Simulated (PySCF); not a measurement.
Gas-phase reaction: 2 WF4NH + 3 F2 ⇌ 2 WF6 + 2 HF + N2

Computed with PySCF and rigid-rotor harmonic-oscillator thermochemistry at 1 bar. † marks an energy on the PBE0/def2-TZVP geometry and frequencies. MP2 freezes the core. All species are closed-shell singlets. W: scalar-relativistic def2 core potential, no spin-orbit coupling. WF4NH: computed as isolated molecules; such fragments, hydroxides, amides, oligomers or adducts are transient or little studied in the gas. MP2 isn't extrapolated to the basis-set limit.

ωB97M-V/def2-TZVP† gives ΔH°(298 K) = -1755 kJ.

Q: What do MP2/def2-SVP†, ωB97X-V/def2-TZVP†, PBE/def2-TZVP† give?

A: MP2/def2-SVP†: -1752 kJ; ωB97X-V/def2-TZVP†: -1748 kJ; PBE/def2-TZVP†: -1674 kJ. For scale, ΔH°(298 K) is -1755 kJ at this level, -1748 kJ at ωB97X-V/def2-TZVP†, and runs from -1889 to -1651 kJ over the 17 levels computed.
